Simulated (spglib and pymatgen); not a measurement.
An unreduced description of a crystal follows.

```cif
data_FeGe4Sm2
_chemical_formula_sum 'Fe1 Ge4 Sm2'
_space_group_name_H-M_alt 'P 1'
_space_group_IT_number 1
_cell_length_a 8.18906
_cell_length_b 8.18906
_cell_length_c 16.36686
_cell_angle_alpha 158.869
_cell_angle_beta 158.869
_cell_angle_gamma 30.204
loop_
_space_group_symop_operation_xyz
  'x, y, z'
loop_
_atom_site_label
_atom_site_type_symbol
_atom_site_fract_x
_atom_site_fract_y
_atom_site_fract_z
_atom_site_occupancy
Fe1 Fe 0.08983 0.44057 0.01671 1
Ge1 Ge 0.94249 0.29323 0.01671 1
Ge2 Ge 0.65132 0.00206 0.01671 1
Ge3 Ge 0.64788 0.99862 0.51671 1
Ge4 Ge 0.33603 0.68677 0.51671 1
Sm1 Sm 0.99482 0.34556 0.51671 1
Sm2 Sm 0.29103 0.64177 0.01671 1
```

Q: Find the space group, the conventional cell and the occupied Wyckoff positions.

A: Orthorhombic, point group mm2, Pearson symbol oS14; the primitive cell holds 7 atoms. Sites, in one of the equivalent choices of origin:

Space group Amm2 (No. 38); a = 4.2237 Å, b = 4.2671 Å, c = 15.8125 Å, α = β = γ = 90.00°

```
atom  site  symmetry       x       y       z
----  ----  --------  ------  ------  ------
Sm      2a       mm2  0.0000  0.0000  0.8968
Sm      2b       mm2  0.5000  0.5000  0.6006
Fe      2a       mm2  0.0000  0.0000  0.6956
Ge      2a       mm2  0.0000  0.0000  0.5483
Ge      2b       mm2  0.5000  0.5000  0.9418
Ge      2a       mm2  0.0000  0.0000  0.2571
Ge      2b       mm2  0.5000  0.5000  0.2537
```

Structure: Materials Project mp-1219389, relaxed with DFT. (spglib and pymatgen; tolerance 0.01 Å.)
